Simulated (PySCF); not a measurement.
Gas-phase reaction: 2 S + 3 BF → 2 BS + BF3

Method: PySCF energies plus ideal-gas RRHO corrections (1 bar). The comparison is the NASA 1993 polynomial table, which mixes measured and estimated data. After a fit of one offset per element over all species, the range-separated, M06-2X, PBE0/def2-QZVP and CCSD(T)/def2-TZVPP enthalpies, where run, lie to one side of the table for BS (+49 kJ/mol): a fault of the table's entry, another state or a shared error of the levels is possible; this was not checked at source. † marks an energy on the PBE0/def2-TZVP geometry and frequencies; other levels use their own. MP2 freezes the core. 6-31G* has spherical d functions here. Open shells (unrestricted): S (multiplicity 3, electronic degeneracy 9), BS (multiplicity 2); the rest are closed-shell singlets. Spin-orbit splitting is ignored; it lowers the true energy and changes the entropy of S. MP2 isn't extrapolated to the basis-set limit; its ΔH°(298 K) is -825.1 kJ in def2-SVP and -825.0 kJ in def2-TZVPP. The harmonic model lacks anharmonicity and excited electronic states, which grow with temperature; levels with a mode under 35 cm⁻¹ are left out. The table's entry may be an old estimate for BF, BS (not checked at source). Warning, spin contamination: BS (HF/def2-TZVP†, MP2/def2-SVP†).

log10 K (1 bar standard state):

| T (K) | table | HF/6-31G* | HF/def2-TZVP† | MP2/def2-SVP† |
|---|---|---|---|---|
| 800 | 42.5 | 24.9 | 23.7 | 40.3 |
| 1200 | 23.7 | 12.0 | 11.2 | 22.3 |
| 1600 | 14.3 | 5.5 | 4.9 | 13.3 |
| 2000 | 8.7 | 1.6 | 1.2 | 7.8 |
| 2500 | 4.2 | -1.5 | -1.8 | 3.5 |
Ten kJ in ΔG° is worth 0.65 decades in K at 800 K and 0.21 at 2500 K.
